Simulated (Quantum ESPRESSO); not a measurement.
```xyz
10
Lattice="0.0000 4.4223 4.4223 4.4223 0.0000 4.4223 4.4223 4.4223 0.0000" Properties=species:S:1:pos:R:3 pbc="T T T"
Rb     6.6335     6.6335     6.6335
Rb     2.2112     2.2112     2.2112
Rb     4.4223     4.4223     4.4223
Al     0.0000     0.0000     0.0000
F      1.8117     4.4223     4.4223
F      7.0329     4.4223     4.4223
F      4.4223     1.8117     4.4223
F      4.4223     7.0329     4.4223
F      4.4223     4.4223     1.8117
F      4.4223     4.4223     7.0329
```
Geometry: a computed entry of the Materials Project; it was not checked against measured cells. It is Rb3AlF6 in Fm-3m; whether this form has been observed was not checked. Stability against distortions was not tested. Forces on the atoms reach 0.30 eV/Å at this level.

A lattice sum over point charges, one formal value an element (Rb +1, Al +3, F -1), with no Sternheimer factor, costs far less than a self-consistent run. Taken along the main axis of each site's self-consistent tensor, it gives:

```csv
site,"V along that axis, point charges (a.u.)"
"F (atoms 5, 6, 7, 8, 9, 10)",0.126
```

Q: How do the values of a PBE PAW density (pw.x of a modified build of Quantum ESPRESSO, JTH datasets) with the all-electron reconstruction of Petrilli and co-workers compare?

A: 
```tsv
site	Vzz, PAW (a.u.)	PAW over point charges
F	0.530	4.2
```
  Cores are frozen. Against all-electron runs on small test molecules, this scheme's |Vzz| missed by −6 to +4 % (−29 % in KF) on F.
